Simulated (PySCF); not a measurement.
Gas-phase reaction: 4 ScCl₃ + 3 CF₄ → 4 ScF₃ + 3 CCl₄

Method: PySCF energies plus ideal-gas RRHO corrections (1 bar). † marks an energy on the PBE0/def2-TZVP geometry and frequencies; other levels use their own. All species are closed-shell singlets.

```csv
level,"ΔH°(298 K), kJ"
BLYP/def2-TZVP†,132
M06-2X/def2-TZVP†,355
PBE0/def2-QZVP†,___
PBE0/def2-TZVP,___
ωB97X-V/def2-TZVP†,227
```

Problem. Fill in the missing entries.

Solution. 
- PBE0/def2-QZVP†, ΔH°(298 K), kJ: 259
- PBE0/def2-TZVP, ΔH°(298 K), kJ: 282
